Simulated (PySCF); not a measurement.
FSi, SMILES [Si]F (connectivity only; charge and spin as stated), charge +1, multiplicity 1. Atoms are numbered in the order given.

```xyz
2

Si     0.0000     0.0000    -0.6036
F      0.0000     0.0000     0.9389
```
Charge +1, spin multiplicity 1.

Coordinates come from a B3LYP-D3(BJ)/def2-TZVPD optimisation.

Computed with PBE0/def2-TZVPD run with PySCF.

Mulliken values depend strongly on the basis, most of all with diffuse functions as here. Atomic charges (e):

```json
[
 {"atom": "Si1", "Mulliken": "1.03", "IAO": "1.40"},
 {"atom": "F2", "Mulliken": "-0.03", "IAO": "-0.40"}
]
```
